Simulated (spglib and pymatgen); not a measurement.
**Sr₂CuH₂(SeO₃)₄ in P-1**

Space group P-1 (No. 2); a = 5.383 Å, b = 7.290 Å, c = 9.211 Å, α = 68.10°, β = 75.43°, γ = 80.55°

```json
[
 {"atom": "Sr", "site": "2i", "symmetry": "1", "x": "0.1668", "y": "0.1903", "z": "0.5609"},
 {"atom": "Cu", "site": "1a", "symmetry": "-1", "x": "0.0000", "y": "0.0000", "z": "0.0000"},
 {"atom": "H", "site": "2i", "symmetry": "1", "x": "0.3762", "y": "0.5681", "z": "0.2643"},
 {"atom": "Se", "site": "2i", "symmetry": "1", "x": "0.8098", "y": "0.4405", "z": "0.2280"},
 {"atom": "Se", "site": "2i", "symmetry": "1", "x": "0.4021", "y": "0.0289", "z": "0.1876"},
 {"atom": "O", "site": "2i", "symmetry": "1", "x": "0.8814", "y": "0.2003", "z": "0.2485"},
 {"atom": "O", "site": "2i", "symmetry": "1", "x": "0.4520", "y": "0.4295", "z": "0.2930"},
 {"atom": "O", "site": "2i", "symmetry": "1", "x": "0.1152", "y": "0.5342", "z": "0.6127"},
 {"atom": "O", "site": "2i", "symmetry": "1", "x": "0.6598", "y": "0.0401", "z": "0.6089"},
 {"atom": "O", "site": "2i", "symmetry": "1", "x": "0.3024", "y": "0.1135", "z": "0.8372"},
 {"atom": "O", "site": "2i", "symmetry": "1", "x": "0.2026", "y": "0.8715", "z": "0.1705"}
]
```

Task: How many optical modes are there at Γ, of which symmetry, and which show in IR and Raman spectra?

Result: Point group -1, 21 atoms in the primitive cell, 63 modes. Γ = 30Ag + 33Au. Acoustic: 3Au. IR active: 30Au. Raman active: 30Ag. Silent: none. (Labels as in phonopy's character tables, standard setting.)

Structure: Materials Project mp-1191497, relaxed with DFT. (spglib and pymatgen; tolerance 0.01 Å.)
